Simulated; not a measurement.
## What Ag2Br (built on the sites of a database entry of Ag2F) distorts into

Aim: this structure of Ag2Br (built on the sites of a database entry of Ag2F) is to be tested for unstable modes, and one is followed downhill.

Main program and level: unnamed code; DFT RPBE, scalar-relativistic, plane waves, PAW.

The structure was built from a prototype and need not be the compound's stable phase.

### 1. Set-up

The structure is trigonal, space group P-3m1 (No. 164). The conventional cell has a = 3.669 Å, b = 3.669 Å, c = 6.160 Å, α = 90.00°, β = 90.00°, γ = 120.00°. Nearest to Ag lie 3 Ag at 2.90 Å and 3 Br at 2.97 Å. Nearest to Br lie 6 Ag at 2.97 Å. Farther neighbours and most contacts between anions are not listed.

### 2. Phonons on a q mesh

The cell comes from relaxations at this level that are not shown. The mesh has a single point along some directions, so zone-edge points there are not solved. Linear response on a 3×3×1 q mesh gives force constants as far as a supercell of that size would.

input.yaml

```yaml
crystal:
  lattice:
    - [3.6689637021, -3.3549e-06, 0.0]
    - [-1.8344789456, 3.177417449, 0.0]
    - [0.0, 0.0, 6.1603525706]
  atoms:
    - { symbol: Ag, position: [0.6666666667, 0.3333333333, 0.3388493192] }
    - { symbol: Ag, position: [0.3333333333, 0.6666666667, 0.6611506808] }
    - { symbol: Br, position: [0.0, 0.0, 0.0] }
kpoints:
  mp_grid: { grid: [12, 12, 6] }
hamiltonian:
  xc: rpbe
scf:
  occupations: { method: methfessel_paxton, width: 0.15 }
output:
  eigenvalues: true
phonons:
  method: dfpt
  qmesh: [3, 3, 1]
  temperatures: { t_max: 1000, t_step: 50 }
  qpath:
    path:
      - [[0.0, 0.0, 0.0], [0.5, 0.0, 0.0], [0.33333333, 0.33333333, 0.0], [0.0, 0.0, 0.0], [0.0, 0.0, 0.5], [0.5, 0.0, 0.5], [0.33333333, 0.33333333, 0.5], [0.0, 0.0, 0.5]]
      - [[0.5, 0.0, 0.5], [0.5, 0.0, 0.0]]
      - [[0.33333333, 0.33333333, 0.5], [0.33333333, 0.33333333, 0.0]]
    npoints: 10
```

Started as:

```bash
$ dft run input.yaml --threads 8 --pin off --max-ram 14336MiB --backend cpu --events-out ev --progress --plain --runs-dir out
```

Numbers of over 12 decimals in the logs are rounded to 6 here.

What it wrote:

```text
Engine: dft, aarch64-unknown-linux-gnu
Pseudopotentials: kind: paw
Pseudopotential: Ag, paw, valence charge 19, recommended cutoff 420 eV (normal), Ag.paw
Pseudopotential: Br, paw, valence charge 7, recommended cutoff 420 eV (normal), Br.paw
Functional definition: RPBE
  parameter kappa = 0.804
  parameter beta = 0.066725
  exchange = rpbe_x(kappa = kappa, mu = beta*pi^2/3)
  correlation = pbe_c(beta = beta)
Crystal: 3 atoms, lattice volume = 71.816 Å³
Basis set: ecut = 420 eV, 1377 PW (Γ), exchange–correlation on 50×50×90 points (8 copies of the dense FFT grid, shifted against one another)
Bands: 27, of which v1, the nominal top of the filled ones, is band 23 counted from 1 (22 counted from 0)
Symmetry: 12 space group operations
k-points: 100 of 864
Non-local potential: Ag, projectors of the file, l = 0: 3, l = 1: 2, l = 2: 2, l = 3: 1
Non-local potential: Br, projectors of the file, l = 0: 2, l = 1: 2, l = 2: 2
PAW form: soft (Blöchl's): semilocal exchange-correlation on the pseudo side does not see the compensation charge
PAW frozen core: Ag, regenerated for the run's functional, and the local potential with it (the file was generated under x = pbe(κ = 0.804, μ = 0.219515), c = pbe(β = 0.066725))
PAW frozen core: Br, regenerated for the run's functional, and the local potential with it (the file was generated under x = pbe(κ = 0.804, μ = 0.219515), c = pbe(β = 0.066725))
PAW one-centre angular grid: Ag, 590 points (default); XC on 64 Gauss nodes
PAW one-centre angular grid: Br, 110 points (default); XC on 64 Gauss nodes
Initial density: superposition of atomic densities (neutral atoms: chi_scale 0, normalization atom), corrected by the library's trained network
Initial wavefunctions: pseudopotential atomic-orbital guess
Functional: x = rpbe, c = pbe(β = 0.066725)
SCF iter   1: F=—  HF=-17986.579991 eV  |F-HF|=—  |Δ(HF+E_count)|=         —  Δρ=4.38e-3  dr2=1.55e-2  ethr=1.77e-3  ⟨swp⟩=5.7  Hψ=10128  notcnv=0
preconditioner: auto → Kerker (q_TF=auto, 2.524 Å⁻¹)  [metal: Δε(μ)=0.094 eV  Ē_g=9.142 eV  σ=0.150 eV  W_gap=0.49  n_scr=22 (ndim 8)  ℏωp=23.6 eV  f_vac=0.008  D(μ)=0.64/eV (n_scr^D=2)]
SCF iter   2: F=—  HF=-17986.578968 eV  |F-HF|=—  |Δ(HF+E_count)|=   1.02e-3  S|Δr|=    0.00e0  Δρ=1.93e-3  dr2=4.35e-3  ethr=3.45e-5  ⟨swp⟩=2.2  Hψ=4822  notcnv=0
SCF iter   3: F=—  HF=-17986.578464 eV  |F-HF|=—  |Δ(HF+E_count)|=   5.04e-4  S|Δr|=    0.00e0  Δρ=8.47e-4  dr2=1.30e-3  ethr=9.66e-6  ⟨swp⟩=1.2  Hψ=2708  notcnv=0
SCF iter   4: F=—  HF=-17986.578246 eV  |F-HF|=—  |Δ(HF+E_count)|=   2.18e-4  S|Δr|=    0.00e0  Δρ=2.82e-4  dr2=1.70e-4  ethr=2.90e-6  ⟨swp⟩=2.4  Hψ=4064  notcnv=0
SCF iter   5: F=—  HF=-17986.578230 eV  |F-HF|=—  |Δ(HF+E_count)|=   1.61e-5  S|Δr|=    0.00e0  Δρ=1.22e-4  dr2=1.71e-5  ethr=3.78e-7  ⟨swp⟩=2.2  Hψ=4054  notcnv=0
SCF iter   6: F=—  HF=-17986.578229 eV  |F-HF|=—  |Δ(HF+E_count)|=   1.36e-6  S|Δr|=    0.00e0  Δρ=4.51e-5  dr2=1.96e-6  ethr=3.80e-8  ⟨swp⟩=2.0  Hψ=4119  notcnv=0
SCF iter   7: F=—  HF=-17986.578227 eV  |F-HF|=—  |Δ(HF+E_count)|=   1.21e-6  S|Δr|=    0.00e0  Δρ=1.46e-5  dr2=3.05e-7  ethr=4.35e-9  ⟨swp⟩=2.0  Hψ=4146  notcnv=0
SCF iter   8: F=—  HF=-17986.578227 eV  |F-HF|=—  |Δ(HF+E_count)|=   1.89e-7  S|Δr|=    0.00e0  Δρ=5.64e-6  dr2=3.72e-8  ethr=6.78e-10  ⟨swp⟩=2.0  Hψ=4144  notcnv=0
SCF iter   9: F=—  HF=-17986.578228 eV  |F-HF|=—  |Δ(HF+E_count)|=   2.20e-8  S|Δr|=    0.00e0  Δρ=1.56e-6  dr2=2.47e-9  ethr=8.28e-11  ⟨swp⟩=2.0  Hψ=4067  notcnv=0
SCF iter  10: F=—  HF=-17986.578228 eV  |F-HF|=—  |Δ(HF+E_count)|=   2.79e-9  S|Δr|=    0.00e0  Δρ=4.92e-7  dr2=1.89e-10  ethr=5.48e-12  ⟨swp⟩=2.0  Hψ=4156  notcnv=0
SCF iter  11: F=—  HF=-17986.578228 eV  |F-HF|=—  |Δ(HF+E_count)|=  9.82e-11  S|Δr|=    0.00e0  Δρ=1.70e-7  dr2=1.61e-11  ethr=1.00e-12  ⟨swp⟩=2.1  Hψ=3965  notcnv=0
SCF iter  12: F=-17986.578228 eV  HF=-17986.578228 eV  |F-HF|=0.00e0  |Δ(HF+E_count)|=  1.09e-11  S|Δr|=    0.00e0  Δρ=4.87e-8  dr2=1.90e-12  ethr=1.00e-12  ⟨swp⟩=6.5  Hψ=12646  notcnv=0
SCF 1 converged in 12 iterations: F = -17986.578228 eV  dr2 = 1.90e-12
  greatest PAW one-centre occupation: 1.000 electrons in one spin orbital (limit 2), on the Ag atom at site 1 (counted from 0), in its partial waves of l = 0
phonons: the bands overlap, so this run is a metal and interpolates without the dipole-dipole term. If the crystal is really an insulator or semiconductor, its LO-TO splitting is missing
NSCF: frozen V_eff on 100 k-points
WARN: eigensolver did not converge (k=5): 1 band(s) unlocked after 20 sweeps at ethr=1.62e-12 eV (storage-precision floor; scheduled 1.00e-12 eV) (lowest unlocked band 26, counted from 0; max residual 1.10e-5 eV among the unlocked bands, 1.10e-5 eV over every band; other slots of this pass that fall short are told together in one closing line; warning suppressed until the next SCF loop or pass starts)
WARN: eigensolver did not converge in 7 slots of this pass, the one above among them; of largest residual over every band (k=11): 1 band(s) unlocked (lowest unlocked band 26, counted from 0; max residual 2.18e-5 eV among the unlocked bands, 2.18e-5 eV over every band); of lowest unlocked band (k=5): band 26
NSCF: frozen V_eff on 436 k-points
DFPT response loops at q = (0, 0, 0) (fractional): preconditioner auto → Kerker (q_TF=auto, 2.524 Å⁻¹) (partly filled bands, converged f_vac=0.009); β = 1.00, the filter's whole step (`scf.mixing.beta` (0.50) is not read by the response loops under this deck's `scf.mixing.preconditioner`; to damp them name `kerker` or `kerker_dos`, under which they read `scf.mixing.beta`, and type it under 1.00, their step now; both keys bind the ground state too); Broyden in place of MSR1
NSCF: frozen V_eff on 1728 k-points
DFPT response loops at q = (0, 0.333333, 0) (fractional): mixed as the last ones told, above
NSCF: frozen V_eff on 1728 k-points
DFPT response loops at q = (0.333333, 0.333333, 0) (fractional): mixed as the last ones told, above
SCF converged after 12 iterations
Stability not checked: this state was not tested for a lower state beside it, because cold or Methfessel-Paxton smearing, or corrected tetrahedra, fill the levels in a way that the test cannot read (fill_not_monotonic; see scf.lower_state_search)
Free energy (F): -17986.578228 eV
Harris-Foulkes:  -17986.578228 eV  (|F-HF|=0.00e0)
Internal energy: -17986.578975 eV  (E = F + TS)
E sigma→0 (E₀):  -17986.578415 eV
Entropy (-TS):   0.000748 eV (0.249 meV/atom)
Fermi energy:    9.524722 eV
--- Per-component energies (eV) ---
  E_band       = -719.906141
  E_kinetic    = 1186.373407
  E_local      = -6552.732006  (includes V_loc(G=0)·N_el)
  E_nonlocal   = 232.067054
  E_hartree    = 2910.786699
  E_xc         = -631.722398
  E_vxc        = -567.790449  (∫ρ·V_xc dr)
  E_paw        = -10075.906891  (= ΣΔE_a)
  E_vpaw       = -839.398134  (= ΣTr[D̂ρ^β])
  E_aug_tail   = 0.000650  (compensation charges beyond the density's cutoff)
  E_ewald      = -5055.164728
  E_core_change = -0.280762  (= ΣΔE_core)
  E_smearing   = 0.000748  (= −TS)
  E_closure    = 0.000000  (closes the sum)
  Σ components = -17986.578228   (vs F -17986.578228, Δ=0.00e0)
--- Band table (eV; the first three rows and the last of 100) ---
  k-point 0: bands = [... 19 lower, 6.2199, 6.3138, 8.5699, 8.5699, 14.2619, 14.5130, 18.4959, 18.4959]
  k-point 1: bands = [... 19 lower, 6.2907, 6.5940, 8.5195, 8.5195, 12.9571, 15.6189, 18.6297, 18.6297]
  k-point 2: bands = [... 19 lower, 6.4216, 7.4951, 8.4125, 8.4125, 11.5955, 16.4439, 18.5184, 18.9740]
  k-point 99: bands = [... 19 lower, 6.7954, 6.7954, 7.2648, 10.7702, 10.7702, 14.0235, 16.1728, 16.1728]
--- Phonons (Γ-DFPT): 4 representative perturbations + reference (Σ response iterations 12) ---
  ASR residual: 5.043e-5 → 0.000e0 eV/Å²; symmetrization residual: 1.743e-5 eV/Å²
  ASR residual per site (eV/Å²): 5.04e-5 5.04e-5 1.57e-5
  Γ frequencies (cm⁻¹): 0.00 0.00 0.00 36.09 36.09 80.94 80.94 89.30 128.96
--- Phonons (arbitrary-q DFPT): 3 irreducible q on the 3×3×1 mesh ---
  q = [0.0000, 0.0000, 0.0000] (star 1, of the zone-centre solve; hermiticity 4.68e-6, symmetrization 2.34e-6): 0.00 0.00 0.00 36.09 36.09 80.94 80.94 89.30 128.96
  q = [0.0000, 0.3333, 0.0000] (star 6, 6 solved perturbations in 4392 linear systems a pass and spin channel, the states on 864 of 864 k-point pairs; hermiticity 5.78e-6, symmetrization 2.53e-6): -25.65 23.21 31.75 46.67 60.40 79.47 89.85 105.16 117.06
  q = [0.3333, 0.3333, 0.0000] (star 2, 4 solved perturbations in 2052 linear systems a pass and spin channel, the states on 864 of 864 k-point pairs; hermiticity 3.47e-6, symmetrization 1.80e-6): -41.48 18.73 18.73 25.32 78.51 92.17 92.17 111.47 111.47
  sum rule: each row above includes the acoustic sum rule's correction from the zone centre's row sums; it moved no ω² by more than (0.36 cm⁻¹)²
  mesh force constants: q→R imaginary residual 0.00e0; ASR residual 5.043e-5 → 0.000e0 eV/Å²; symmetrization residual 1.776e-15 eV/Å²
  interpolated dispersion: 93 rows × 9 modes
  density of states and harmonic sums: on the 21×21×10 q-mesh, interpolated from the force constants of a 3×3×1 supercell (no non-analytic term)
  largest difference from the sums on the solved wave vectors: F 1.12e-1 eV, S 1.44e-4 and C_V 3.15e-5 eV/K
  zero-point energy: 0.034256 eV/cell   skipped modes (ω ≤ 0): 361, of them read as no rigid motion or as one in doubt: 358 (8.562e-1 modes/cell left out, lowest -49.51 cm⁻¹)   left out of the sums: 9.52e-2 of the cell's modes: C_V's classical limit lies that fraction below 3 k_B per atom; for a crystal, a wire or a layer, F and S can be off by more, and a phonons.interpolated_qmesh denser along its periods is the remedy for the sampling
```

The job ended after 2.8 min (8 threads of Arm Neoverse V2, shared host; peak memory 3.4 GiB).

In the SCF lines HF is the Harris–Foulkes energy and dr2 the Hartree energy of the density residual, in eV; the loop may stop once dr2 is under the threshold and the program's other checks hold. Hψ counts applications of the Hamiltonian.

Numbers from this step:

| Property | Result |
| --- | --- |
| volume per atom | 23.94 Å³ |
| gap on the k-mesh | 0 eV |
| sum-rule residual before enforcement | 5.04e-5 eV/Å² |
| point group | -3m |
| highest optical mode at the zone centre (no LO-TO term) | 129.0 cm⁻¹ |
| lowest optical zone-centre mode | 36.09 cm⁻¹ |
| lowest mode on the q mesh (acoustic modes at Γ apart) | -41.48 cm⁻¹ |
| highest frequency at a solved wavevector (no LO-TO term at Γ) | 129.0 cm⁻¹ |

Frequencies (cm⁻¹) solved at each irreducible wavevector; negative means imaginary. Frequencies by wavevector, by row:

```
q in reciprocal lattice units  star  mode 1  mode 2  mode 3  mode 4  mode 5  mode 6  mode 7  mode 8  mode 9
                        0 0 0     1       0       0       0    36.1    36.1    80.9    80.9    89.3     129
                   0 0.3333 0     6   -25.6    23.2    31.8    46.7    60.4    79.5    89.8   105.2   117.1
              0.3333 0.3333 0     2   -41.5    18.7    18.7    25.3    78.5    92.2    92.2   111.5   111.5
```

Symmetry leaves 3 wavevectors to solve. The lowest mode among them, the acoustic zeros apart, lies at q = (0.333, 0.333, 0) and is imaginary, 41.5i cm⁻¹, so the energy falls along it.

### 3. The mode frozen in, largest atomic shift 0 Å

The mode followed lies at q = (0, 0.333, 0) with frequency 25.6i cm⁻¹, one of the unstable modes though not the softest. At small amplitude the distorted cell has space group no. 12 by a symmetry search on the positions. The undistorted cell that holds it gives the zero of energy on the same k mesh.

System of this step: Ag2Br (built on the sites of a database entry of Ag2F). The structure is trigonal, space group P-3m1 (No. 164). The conventional cell has a = 3.669 Å, b = 3.669 Å, c = 6.160 Å, α = 90.00°, β = 90.00°, γ = 120.00°. Nearest to Ag lie 3 Ag at 2.90 Å and 3 Br at 2.97 Å. Nearest to Br lie 6 Ag at 2.97 Å. Farther neighbours and most contacts between anions are not listed.

input.yaml

```yaml
crystal:
  lattice:
    - [-3.6689637021, 3.3549e-06, 0.0]
    - [0.0, 0.0, -6.1603525706]
    - [-1.8344905674, -9.5322456372, 0.0]
  atoms:
    - { symbol: Ag, position: [0.2222222222, 0.6611506808, 0.5555555556] }
    - { symbol: Ag, position: [0.8888888889, 0.6611506808, 0.2222222222] }
    - { symbol: Ag, position: [0.5555555556, 0.6611506808, 0.8888888889] }
    - { symbol: Ag, position: [0.7777777778, 0.3388493192, 0.4444444444] }
    - { symbol: Ag, position: [0.4444444444, 0.3388493192, 0.1111111111] }
    - { symbol: Ag, position: [0.1111111111, 0.3388493192, 0.7777777778] }
    - { symbol: Br, position: [0.3333333333, 0.0, 0.3333333333] }
    - { symbol: Br, position: [0.0, 0.0, 0.0] }
    - { symbol: Br, position: [0.6666666667, 0.0, 0.6666666667] }
kpoints:
  mp_grid: { grid: [8, 6, 8] }
hamiltonian:
  xc: rpbe
scf:
  occupations: { method: methfessel_paxton, width: 0.15 }
output:
  forces: true
  stress: true
  eigenvalues: true
```

What it wrote:

```text
[...]
Crystal: 9 atoms, lattice volume = 215.449 Å³
Basis set: ecut = 420 eV, 4177 PW (Γ), exchange–correlation on 50×90×144 points (8 copies of the dense FFT grid, shifted against one another)
Bands: 81, of which v1, the nominal top of the filled ones, is band 68 counted from 1 (67 counted from 0)
Symmetry: 12 space group operations
[...]
k-points: 114 of 384
[...]
k-point 0: bands = [... 64 lower, 7.9723, 8.4056, 8.4056, 8.5702, 8.5714, 12.8843, 12.8843, 13.7085, ... 9 higher]
  k-point 1: bands = [... 64 lower, 8.0229, 8.0769, 8.5013, 8.5572, 8.8578, 12.4937, 13.0363, 13.2197, ... 9 higher]
  k-point 2: bands = [... 64 lower, 7.7966, 8.1834, 8.3096, 8.5192, 9.3695, 11.9392, 12.6019, 13.5311, ... 9 higher]
  k-point 113: bands = [... 64 lower, 8.0406, 8.0406, 9.7241, 9.7241, 10.0334, 12.1860, 12.1860, 12.3950, ... 9 higher]
[key lines of the parts left out:]
SCF converged after 9 iterations
Free energy (F): -53959.733453 eV
Fermi energy:    9.509749 eV
P = ⅓ Tr σ = 0.0015 GPa (0.015 kbar)
```

The job ended after 11 s (8 threads; peak memory 1.7 GiB).

This run has no spin polarisation although its electron count is odd.

Numbers from this step:

* pressure: 0.001531 GPa
* energy from the undistorted cell: 0 meV/atom

### 4. The mode frozen in, largest atomic shift 0.45 Å

The atoms are moved along the unstable eigenvector, the largest shift by 0.45 Å, with the cell fixed.

input.yaml

```yaml
crystal:
  lattice:
    - [-3.6689637021, 3.3549e-06, 0.0]
    - [0.0, 0.0, -6.1603525706]
    - [-1.8344905674, -9.5322456372, 0.0]
  atoms:
    - { symbol: Ag, position: [0.226355987, 0.649068323, 0.547288026] }
    - { symbol: Ag, position: [0.8925122531, 0.6684157809, 0.2149754939] }
    - { symbol: Ag, position: [0.5477985766, 0.6659675003, 0.9044028469] }
    - { symbol: Ag, position: [0.774154422, 0.3315842072, 0.4516911559] }
    - { symbol: Ag, position: [0.4403106716, 0.3509316753, 0.1193786568] }
    - { symbol: Ag, position: [0.1188681083, 0.3340318116, 0.7622637835] }
    - { symbol: Br, position: [0.3333333319, -5.16e-08, 0.3333333362] }
    - { symbol: Br, position: [0.0019951772, 0.0727863444, -0.0039903544] }
    - { symbol: Br, position: [0.6646714909, -0.0727862928, 0.6706570183] }
kpoints:
  mp_grid: { grid: [8, 6, 8] }
hamiltonian:
  xc: rpbe
scf:
  occupations: { method: methfessel_paxton, width: 0.15 }
output:
  forces: true
  stress: true
  eigenvalues: true
```

What it wrote:

```text
[...]
k-point 0: bands = [... 64 lower, 8.1127, 8.1197, 8.4487, 8.5897, 8.9144, 12.8963, 12.9366, 13.3985, ... 9 higher]
  k-point 1: bands = [... 64 lower, 8.0179, 8.1536, 8.3858, 8.5782, 9.0876, 12.5275, 12.8549, 13.5610, ... 9 higher]
  k-point 2: bands = [... 64 lower, 7.8573, 8.2136, 8.2368, 8.5444, 9.4648, 11.9135, 12.7449, 13.7094, ... 9 higher]
  k-point 113: bands = [... 64 lower, 7.8873, 7.9880, 9.7877, 9.9974, 10.1376, 12.1001, 12.2534, 12.5451, ... 9 higher]
[key lines of the parts left out:]
SCF converged after 7 iterations
Free energy (F): -53959.767904 eV
Fermi energy:    9.566637 eV
P = ⅓ Tr σ = 0.9595 GPa (9.595 kbar)
```

Run time: 10 s. Hardware: 8 threads; peak memory 1.8 GiB.

Numbers from this step:

```yaml
pressure: 0.9595 GPa
energy_from_the_undistorted_cell: -3.81 meV/atom
```

The energy, extrapolated to zero smearing, is -3.81 meV/atom against the undistorted cell.

The run ends at a pressure of 0.96 GPa, with forces up to 0.24 eV/Å.

### 5. Energy along the mode, all amplitudes (two of the runs are shown above)

An imaginary frequency means negative curvature, so the energy should fall and then rise again as anharmonic terms take over.

Numbers from this step:

```yaml
depth_at_the_lowest_point_sampled: 3.81 meV/atom
largest_atomic_shift_at_that_point: 0.45 Å
```

Table of energy from the parent by largest shift of an atom, one sign:

```
largest shift of an atom, one sign (Å)  energy from the parent (meV/atom)
                                 0.000                                  0
                                 0.040                             -0.052
                                 0.080                             -0.221
                                 0.140                             -0.699
                                 0.220                              -1.68
                                 0.320                              -3.05
                                 0.450                              -3.81
                                 0.600                              -1.03
```

Displacement at unit largest shift by atom:

```
atom  x (Å)   y (Å)   z (Å)   size
 Ag1  0.000   0.175   0.165  0.241
 Ag2  0.000   0.154  -0.099  0.183
 Ag3  0.000  -0.329  -0.066  0.336
 Ag4  0.000  -0.154   0.099  0.183
 Ag5  0.000  -0.175  -0.165  0.241
 Ag6  0.000   0.329   0.066  0.336
 Br7  0.000   0.000   0.000  0.000
 Br8  0.000   0.085  -0.996  1.000
 Br9  0.000  -0.085   0.996  1.000
```

The lowest of the steps tried is at 0.45 Å, 3.81 meV/atom below the parent; the bottom of the well need not coincide with a step.

[end of part 1 of 2]

[Logs are printed without paths, hosts, clocks, repeated set-up lines and the standing remarks that a program may print on its own settings, such as how far it seeks lower states.]

[Hosts, paths, dates, database ids (printed as entryN), source tags and the programs' standing remarks are cut or masked in the printed files.]
